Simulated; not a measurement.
Troubleshooting the program: a failed run on LuZnFeO4 (R3m, 7 atoms in the cell). The aim is a self-consistent single point with DFT, PBEsol, plane waves, default PAW files made with PBE.

Cell that was meant: a = 8.7523 Å, b = 8.7523 Å, c = 8.7523 Å, α = 22.39°, β = 22.39°, γ = 22.39°.

Part of the input:

Input for the program:
```yaml
    - [-1.698970, 0.980901, 8.529564]
    - [0.000000, -1.961802, 8.529564]
  atoms:
    - { symbol: Lu, position: [0.000000, 0.000000, 0.077534] }
    - { symbol: Zn, position: [0.000000, 0.000000, 5.610065] }
    - { symbol: Fe, position: [0.000000, 0.000000, 20.129268], spin: 4.0 }
    - { symbol: O, position: [0.000000, 0.000000, 3.070899] }
    - { symbol: O, position: [0.000000, 0.000000, 22.134909] }
    - { symbol: O, position: [0.000000, 0.000000, 7.579626] }
    - { symbol: O, position: [0.000000, 0.000000, 18.163289] }
kpoints:
  mp_grid: { grid: [4, 4, 4] }
hamiltonian:
```

Output, abridged:

```
SCF iter   1: F=—  HF=44697.293242 eV  |F-HF|=—  |Δ(HF+E_count)|=         —  Δρ=9.97e-1 (↑8.09e-1 ↓9.97e-1)  dr2=2.36e3  dr2_m=1.94e1  M=0.875 μB ∫|m|=0.935 μB  β_m=0.30  ethr=3.10e-3  ⟨swp⟩=40.0  Hψ=43029  notcnv=0  defer=74
Mixer restart at iter 1: flushing history
all-band conjugate gradients solve this SCF's bands
preconditioner: auto → none
   [... lines left out ...]
SCF iter  30: F=44524.111816 eV  HF=44524.111816 eV  |F-HF|=1.46e-10  |Δ(HF+E_count)|=  8.73e-10  Δρ=3.07e-7 (↑2.24e-7 ↓3.07e-7)  dr2=1.14e-10  dr2_m=1.82e-11  M=-0.906 μB ∫|m|=0.909 μB  ethr=2.48e-12  ⟨swp⟩=54.3  Hψ=38307  notcnv=0
Error: refused after 30 iterations: one_centre_occupation = 5.65e0 (threshold 2.00e0); read on the Fe atom at site 2 (counted from 0), in its partial waves of l = 1. The loop had accepted its state. The figure is how many electrons the atom's PAW partial-wave expansion lays in one spin orbital inside its sphere. Of a state that the partial waves describe, at an atom whose sphere does not reach far into another's, it is at most what a level can hold: about one, and more with the corrected tetrahedra; the threshold leaves room over one. Most likely the run has filled a ghost state, a level that the dataset's projectors bind and the atom lacks (a dataset that is sound under one [...]
```

Task: Diagnose the run.

Result: The fault is fractional and Cartesian coordinates mixed up. The same three numbers mean different points as fractional and as Cartesian coordinates. To fix it, make label and numbers agree, by changing either. The run ended without a result after 30 iterations.

The sound input it was made from differs as follows (other fixes are possible):
```diff
-    - { symbol: Lu, position: [0.000000, 0.000000, 0.077534] }
-    - { symbol: Zn, position: [0.000000, 0.000000, 5.610065] }
-    - { symbol: Fe, position: [0.000000, 0.000000, 20.129268], spin: 4.0 }
-    - { symbol: O, position: [0.000000, 0.000000, 3.070899] }
-    - { symbol: O, position: [0.000000, 0.000000, 22.134909] }
-    - { symbol: O, position: [0.000000, 0.000000, 7.579626] }
-    - { symbol: O, position: [0.000000, 0.000000, 18.163289] }
+    - { symbol: Lu, position_ang: [0.000000, 0.000000, 0.077534] }
+    - { symbol: Zn, position_ang: [0.000000, -0.000000, 5.610065] }
+    - { symbol: Fe, position_ang: [-0.000000, -0.000000, 20.129268], spin: 4.0 }
+    - { symbol: O, position_ang: [-0.000000, 0.000000, 3.070899] }
+    - { symbol: O, position_ang: [0.000000, 0.000000, 22.134909] }
+    - { symbol: O, position_ang: [-0.000000, 0.000000, 7.579626] }
+    - { symbol: O, position_ang: [0.000000, -0.000000, 18.163289] }
```

With that input, the run converged in 25 iterations: free energy E − TS (on the zero of these files) -24588.9846 eV; Fermi level (on the code's own zero) 10.93 eV; pressure -4.56 GPa; largest force (vector length) 0.711 eV/Å; size of the cell's spin moment 3.88 μB (DFT, PBEsol, plane waves, default PAW files made with PBE).

On the sound input: the starting cell comes from a database of computed structures (which also holds hypothetical and non-ambient phases and stackings), without a prior relaxation at this level. Its lattice was rescaled by a random factor within 2.5 % of one. With one magnetic atom in the cell only a parallel order is possible. With a pressure of about -5 GPa the cell is away from its equilibrium volume at this level. The program's pressure includes its estimate of the finite-basis (Pulay) stress. Without the estimate this run gives -5.28 GPa. Without a gap this mesh is coarse (it stands for a supercell whose shortest vector is 14 Å).
